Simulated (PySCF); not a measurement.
Gas-phase reaction: H3SiOH → SiO + 2 H2

Method: PySCF energies plus ideal-gas RRHO corrections (1 bar). † marks an energy on the PBE0/def2-TZVP geometry and frequencies; other levels use their own. CCSD(T) freezes the core. 6-31G* has spherical d functions here. All species are closed-shell singlets. B3LYP is the form with VWN-RPA correlation. H3SiOH: computed as isolated molecules; such fragments, hydroxides, amides, oligomers or adducts are transient or little studied in the gas. CCSD(T) isn't extrapolated to the basis-set limit; its ΔH°(298 K) is 181.9 kJ in def2-SVP and 189.7 kJ in def2-TZVPP. The harmonic model lacks anharmonicity and excited electronic states, which grow with temperature; levels with a mode under 35 cm⁻¹ are left out. Internal rotation in H3SiOH is treated as a harmonic vibration of one conformer, which makes the entropy rough. Warning, large T1 diagnostic: SiO (CCSD(T)/def2-TZVPP†).

ΔH° and ΔS° at 298 K: B3LYP/6-31G* 163 kJ, 216 J/K; CCSD(T)/def2-TZVPP† 190 kJ, 215 J/K; M06-2X/def2-TZVP† 196 kJ, 215 J/K; PBE/def2-TZVP† 178 kJ, 215 J/K.

Question: With the heat capacities included, give log10 K (1 bar) at 600, 1400, 1800, 2000, 2500 K from B3LYP/6-31G*, CCSD(T)/def2-TZVPP†, M06-2X/def2-TZVP†, PBE/def2-TZVP†.

Answer: 
```json
[
 {"T (K)": "600", "B3LYP/6-31G*": "-2.7", "CCSD(T)/def2-TZVPP†": "-5.1", "M06-2X/def2-TZVP†": "-5.6", "PBE/def2-TZVP†": "-4.1"},
 {"T (K)": "1400", "B3LYP/6-31G*": "5.6", "CCSD(T)/def2-TZVPP†": "4.5", "M06-2X/def2-TZVP†": "4.3", "PBE/def2-TZVP†": "5.0"},
 {"T (K)": "1800", "B3LYP/6-31G*": "6.9", "CCSD(T)/def2-TZVPP†": "6.1", "M06-2X/def2-TZVP†": "5.9", "PBE/def2-TZVP†": "6.4"},
 {"T (K)": "2000", "B3LYP/6-31G*": "7.4", "CCSD(T)/def2-TZVPP†": "6.6", "M06-2X/def2-TZVP†": "6.4", "PBE/def2-TZVP†": "6.9"},
 {"T (K)": "2500", "B3LYP/6-31G*": "8.1", "CCSD(T)/def2-TZVPP†": "7.5", "M06-2X/def2-TZVP†": "7.4", "PBE/def2-TZVP†": "7.7"}
]
```
